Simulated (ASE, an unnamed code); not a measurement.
One thermal frame of composition BeF2, cell Be24F48, made by rapid cooling of the melt [in the CHGNet run: no diffusion was seen (a glass or a viscous melt); mean temperature 579 K (target 550 K); density 1.85 g/cm³], 550 K, computed in the unnamed code (plane waves, PAW) at several levels on the same positions and k-sampling (Γ only); no spin polarisation or spin-orbit coupling.

Warnings of the HSE06 run: stress exchange threshold loose, stress scf threshold loose. 

The frame comes from MD with CHGNet (ASE). The base level is PBE (cutoff 420 eV), whose static pressure on this k-sampling is -0.1 GPa. On the run's last frame a denser k-mesh moved the forces by 0.001 eV/Å rms, the static pressure by -0.01 GPa and the free energy by 0 meV/atom, which is about how far such values are converged. That check is the base level's; hybrids converge more slowly with the size of the cell. Differences between levels on one k-sampling err less than the absolute values. Cutoffs of the other levels: 500 eV for r2SCAN, the files' default (420 eV for most) otherwise. Volume per atom 14.04 Å³.

```tsv
level	static pressure less the base's (GPa)	rms force change from the base (eV/Å)	gap at the supercell's Γ (eV)	cost
PBE	0	0	5.30	(base)
r2SCAN	(withheld)	(withheld)	(withheld)	around 50 core-seconds (rough)
HSE06	(withheld)	(withheld)	(withheld)	about 3 core-minutes (a rough figure)
```

Task: Fill in the missing entries.

Result: 
- r2SCAN, static pressure less the base's (GPa): -2.6
- r2SCAN, rms force change from the base (eV/Å): 0.11
- r2SCAN, gap at the supercell's Γ (eV): 6.06
- HSE06, static pressure less the base's (GPa): -2.4
- HSE06, rms force change from the base (eV/Å): 0.14
- HSE06, gap at the supercell's Γ (eV): 7.36

The unnamed code is a quantum-chemistry and plane-wave program.
